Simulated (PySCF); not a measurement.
Gas-phase reaction: MgF₂ + 2 BrF → MgBr₂ + 2 F₂

Computed with PySCF and rigid-rotor harmonic-oscillator thermochemistry at 1 bar. † marks an energy on the PBE0/def2-TZVP geometry and frequencies; other levels use their own. 6-31G* has spherical d functions here. All species are closed-shell singlets. B3LYP is the form with VWN-RPA correlation. Br: all electrons, no relativistic terms.

ωB97M-V/def2-TZVP† gives ΔH°(298 K) = 531 kJ.

Problem. What do ωB97X-V/def2-TZVP†, r2SCAN/def2-TZVP†, B3LYP/6-31G* give?

Solution. ωB97X-V/def2-TZVP†: 526 kJ; r2SCAN/def2-TZVP†: 509 kJ; B3LYP/6-31G*: 488 kJ. For scale, ΔH°(298 K) is 531 kJ at this level, 526 kJ at ωB97X-V/def2-TZVP†, and runs from 478 to 557 kJ over the 19 levels computed.
